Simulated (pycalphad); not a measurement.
Computed with pycalphad from the COST 507 light-alloy database (1999), at 1 atm. The database dates from 1999; later assessments differ in places, in temperatures and in the compounds included. Phase fractions are per mole of atoms.

### Question
Give the equilibrium state of Zn-42.76Sn (wt.%) at 600 K.

### Answer
liquid, fraction 0.545, with 67.5 Sn wt.%; hcp (Zn), fraction 0.455, with 0.33 Sn wt.%.

### Question
Give the equilibrium state of Zn-42.76Sn (wt.%) at 450 K.

### Answer
```
T = 450.00 K, P = 101325 Pa, N = 1 mol of atoms
G = -20874 J/mol, H = 4081 J/mol, S = 55.45 J/(mol K)  (SER reference)
chemical potentials (J/mol): Zn -19596, Sn -23979
phase             fraction      x(Zn)      x(Sn)
HCP_ZN              0.7072     0.9997     0.0003
BCT_A5              0.2928     0.0052     0.9948
```

HCP_ZN is hcp (Zn); BCT_A5 is bct (Sn).
